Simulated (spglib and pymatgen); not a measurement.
Film: MnSe, P6₃/mmc (No. 194), a = b = 3.8594 Å, c = 5.9724 Å, α = β = 90.00°, γ = 120.00°.

Substrate: CaF2, Fm-3m (No. 225), a = b = c = 5.5160 Å, α = β = γ = 90.00°; face (001).

Question: How well do low-index faces of MnSe match CaF2 (001)? Give a small common cell within about 3 % in length and 1 % in angle.

Answer: This is not unique; one that fits is lattice matching after Zur and McGill, cells up to 250 Å², about 3 % in length and 1 % in angle, strain as put on the film; geometry alone, chemistry at the interface ignored.

```json
[
 {"film face": "(001)", "film meshes": "6", "substrate meshes": "5", "area (Å²)": "76.1", "side 1 (Å)": "3.90", "side 2 (Å)": "19.50", "angle (°)": "90.0", "strain 1 (%)": "+1.1", "strain 2 (%)": "-2.8"},
 {"film face": "(100)", "film meshes": "2", "substrate meshes": "3", "area (Å²)": "45.6", "side 1 (Å)": "3.90", "side 2 (Å)": "11.70", "angle (°)": "90.0", "strain 1 (%)": "+1.1", "strain 2 (%)": "-2.0"},
 {"film face": "(110)", "film meshes": "5", "substrate meshes": "13", "area (Å²)": "197.8", "side 1 (Å)": "8.72", "side 2 (Å)": "22.74", "angle (°)": "85.6", "strain 1 (%)": "-2.7", "strain 2 (%)": "+1.7"},
 {"film face": "(101)", "film meshes": "4", "substrate meshes": "7", "area (Å²)": "106.5", "side 1 (Å)": "3.90", "side 2 (Å)": "27.30", "angle (°)": "90.0", "strain 1 (%)": "+1.1", "strain 2 (%)": "-0.3"}
]
```

CaF2: Structure: Materials Project mp-2741, relaxed with DFT.

Structure: Materials Project mp-10204, relaxed with DFT. Worked out with spglib and pymatgen to 0.01 Å.
